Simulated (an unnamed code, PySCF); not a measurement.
System: C5H12O, charge 0, multiplicity 1. 
Coordinates optimised at B3LYP-D3(BJ)/def2-TZVP (unnamed code):
```
C
H 1 1.0950
O 1 1.4320 2 103.82
H 3 0.9649 1 107.99 2 -180.00
C 1 1.5272 2 108.84 3 118.62
H 5 1.0941 1 108.52 2 67.43
H 5 1.0971 6 106.12 1 -116.35
C 5 1.5250 6 109.98 7 -118.97
H 8 1.0900 5 110.91 6 -179.32
H 8 1.0913 9 108.32 5 122.31
H 8 1.0926 9 107.60 10 116.30
C 1 1.5272 2 108.84 3 -118.62
H 12 1.0941 1 108.52 2 -67.43
H 12 1.0971 13 106.12 1 116.35
C 12 1.5250 13 109.98 14 118.97
H 15 1.0900 12 110.91 13 179.32
H 15 1.0913 16 108.32 12 -122.31
H 15 1.0926 16 107.60 17 -116.30
```

PBE beside other levels, property by property. Valence correlation only, unless marked. UHF or UKS for open shells. No spin-orbit coupling. Non-relativistic. Basis-set limits of correlation are two-point, X^-3; Hartree-Fock from the larger set. [CCSD(T)-MP2]/basis is that difference in the basis named. Rows marked 298 K are enthalpies with B3LYP-D3(BJ) harmonic zero-point and thermal terms from PySCF. Enthalpies of formation rest on the atoms' values in the G2/97 table (older ones for B and Si), with no core term in the frozen-core levels. The coupled-cluster column (unnamed code) is a level with limits of its own: (a) RI-MP2/CBS(cc-pVTZ,cc-pVQZ)+[CCSD(T)-MP2]/cc-pVTZ; (b) CCSD(T)/CBS(cc-pVTZ,cc-pVQZ).

```tsv
property	PBE0/def2-TZVPD (unnamed code)	RPA@PBE/cc-pVQZ (unnamed code)	RI-MP2/CBS(cc-pVTZ,cc-pVQZ) (unnamed code)	coupled cluster	measured
enthalpy of formation at 298 K by atomisation (kcal/mol)	-73.1	11.1	-91.1	-72.2 (b)	-75.3
C-H bond dissociation enthalpy, 298 K, to [CH2]CC(O)CC + H atom (kcal/mol)	96.9	100.0	101.6	101.9 (a)	-
```

Measured values: CRC Handbook, as tabulated in the package chemicals; they hold spin-orbit effects, and any other conformers, which all levels lack, and core correlation, which the frozen-core levels lack. This is an older compilation, not checked against later work.

Question: What does PBE/def2-TZVPD (unnamed code) give for each property, and on which side of the measured value, or else of coupled cluster, does it fall?

Answer: 
- enthalpy of formation at 298 K by atomisation: PBE lies 18.3 kcal/mol below the measured value; PBE gives -93.6 kcal/mol.
- C-H bond dissociation enthalpy, 298 K, to [CH2]CC(O)CC + H atom: PBE lies 4.9 kcal/mol below coupled cluster; PBE gives 97.0 kcal/mol.
